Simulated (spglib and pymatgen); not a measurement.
Simulated powder pattern, Cu Kα1, λ = 1.54056 Å (kinematic, ideal powder, no thermal factors, no anomalous dispersion; the 14 strongest lines at most, above 1 %, up to 2θ = 90°):

| 2θ (°) | I/Imax (%) |
|---|---|
| 23.05 | 18 |
| 24.67 | 40 |
| 29.04 | 79 |
| 35.21 | 46 |
| 40.49 | 100 |
| 42.54 | 22 |
| 50.60 | 15 |
| 50.68 | 44 |
| 54.73 | 11 |
| 66.72 | 12 |
| 66.79 | 18 |
| 70.25 | 10 |
| 73.66 | 14 |
| 81.11 | 20 |

Task: Which structure gives this pattern?
A. BeS, F-43m (No. 216), a = b = c = 4.8703 Å, α = β = γ = 90.00°
B. ZnS, F-43m (No. 216), a = b = c = 5.3874 Å, α = β = γ = 90.00°
C. NaS, P6₃/mmc (No. 194), a = b = 4.4515 Å, c = 10.1758 Å, α = β = 90.00°, γ = 120.00°
D. SnS2, P-3m1 (No. 164), a = b = 3.6743 Å, c = 6.2288 Å, α = β = 90.00°, γ = 120.00°

Result: C, NaS, P6₃/mmc (No. 194), a = b = 4.4515 Å, c = 10.1758 Å, α = β = 90.00°, γ = 120.00°

Other candidates: BeS, DFT-relaxed, Materials Project mp-422; SnS2, DFT-relaxed, Materials Project mp-1170; ZnS, DFT-relaxed, Materials Project mp-10695.

Coordinates from mp-2400 of the Materials Project (computed, not measured). Analysis: spglib and pymatgen, 0.01 Å.
